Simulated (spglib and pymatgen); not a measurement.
```cif
data_B4Cr2Ir10Mg4
_chemical_formula_sum 'Mg4 Cr2 B4 Ir10'
_space_group_name_H-M_alt 'P4/mbm'
_space_group_IT_number 127
_space_group_name_Hall '-P 4 2ab'
_cell_length_a 9.51561
_cell_length_b 9.51561
_cell_length_c 2.90847
_cell_angle_alpha 90.000
_cell_angle_beta 90.000
_cell_angle_gamma 90.000
loop_
_atom_site_label
_atom_site_type_symbol
_atom_site_symmetry_multiplicity
_atom_site_Wyckoff_symbol
_atom_site_fract_x
_atom_site_fract_y
_atom_site_fract_z
_atom_site_occupancy
Mg1 Mg 4 g 0.32465 0.17535 0.00000 1
Cr1 Cr 2 a 0.00000 0.00000 0.00000 1
B1 B 4 g 0.12520 0.37480 0.00000 1
Ir1 Ir 2 c 0.00000 0.50000 0.50000 1
Ir2 Ir 8 j 0.07292 0.21328 0.50000 1
```

Task: Do the factor-group analysis of the Γ-point phonons.

Result: Point group 4/mmm, 20 atoms in the primitive cell, 60 modes. Γ = 4A1g + 4A2g + 4B1g + 4B2g + 4Eg + 2A1u + 5A2u + 4B1u + B2u + 12Eu. Acoustic: A2u + Eu. IR active: 4A2u + 11Eu. Raman active: 4A1g + 4B1g + 4B2g + 4Eg. Silent: 4A2g + 2A1u + 4B1u + B2u. (Labels as in phonopy's character tables, standard setting.)

Task: Which tensor components does the point group allow?

Result: 
```
Quantity                                                                               Result
------------------------  -------------------------------------------------------------------
Point group                                                                             4/mmm
Centre of inversion                                                                       yes
Chiral (Sohncke) group                                                                     no
Spontaneous polarisation                                                            forbidden
Dielectric tensor                                       2 independent; non-zero ε11, ε22, ε33
Piezoelectric tensor                                                                 all zero
Elastic tensor            6 independent; non-zero C11, C12, C13, C22, C23, C33, C44, C55, C66
```

(Cartesian frame: a along x, b in the xy plane; Voigt indices.)

Coordinates from mp-1189317 of the Materials Project (computed, not measured). (spglib and pymatgen; tolerance 0.01 Å.)
